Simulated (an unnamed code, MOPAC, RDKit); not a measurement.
Constitutional and geometric isomers with formula C2H3NO. Isolated molecules, 0 K electronic values unless said otherwise. One relaxed conformer stands for each flexible species; it need not be the lowest. Strings in code marks are SMILES.

Quantity: electronic energy of isomers of C2H3NO relative to `[H]/N=C/C=O` (N–C–C–O torsion 180°), in kcal/mol. The restricted reference of `[H]/N=C/C=O` and `C=NC=O` is unstable towards unrestricted orbitals. Semi-empirical values (MOPAC) are differences of heats of formation. Force-field values (RDKit) are differences of steric energies, which aren't made for comparing isomers with other bonds.

Level 1: frozen-core CCSD(T)/6-31g // B3LYP-D3(BJ)/def2-TZVP (unnamed code)
Level 2: PBE0/cc-pVTZ // B3LYP-D3(BJ)/def2-TZVP (unnamed code)
Level 3: AM1 // B3LYP-D3(BJ)/def2-TZVP (MOPAC)
Level 4: MMFF94, relaxed from the DFT geometry (RDKit)

```json
[
 {"species": "`C=NC=O` (C–N–C–O torsion 67°)", "level 1": "1.79", "level 2": "-1.40", "level 3": "2.30", "level 4": "-40.3"},
 {"species": "`COC#N`", "level 1": "7.95", "level 2": "6.67", "level 3": "13.8", "level 4": "-38.7"},
 {"species": "`[H]/N=C1/CO1`", "level 1": "35.1", "level 2": "15.2", "level 3": "37.7", "level 4": "-16.8"},
 {"species": "`NC=C=O`", "level 1": "13.5", "level 2": "4.46", "level 3": "9.34", "level 4": "6.04"},
 {"species": "`NC#CO`", "level 1": "41.7", "level 2": "32.6", "level 3": "26.2", "level 4": "-33.0"},
 {"species": "`N=C=CO`", "level 1": "27.2", "level 2": "19.0", "level 3": "9.77", "level 4": "-21.5"}
]
```
